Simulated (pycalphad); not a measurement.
CALPHAD calculation (pycalphad, COST 507 light-alloy database (1999)), 1 atm. The data set is of 1999 and partly superseded. Amounts are mole fractions of atoms.

Give the equilibrium state of Zn-0.53Al (at.%) at 430 K.


```
T = 430.00 K, P = 101325 Pa, N = 1 mol of atoms
G = -18542 J/mol, H = 3508 J/mol, S = 51.28 J/(mol K)  (SER reference)
chemical potentials (J/mol): Zn -18572, Al -12924
phase             fraction      x(Zn)      x(Al)
HCP_ZN              0.9980     0.9966     0.0034
FCC_A1              0.0020     0.0367     0.9633
```

Give the equilibrium state of Zn-0.53Al (at.%) at 690 K.

LIQUID, fraction 0.610, with 0.72 Al at.%; HCP_ZN, fraction 0.390, with 0.23 Al at.%.

FCC_A1 is fcc; HCP_ZN is hcp (Zn).
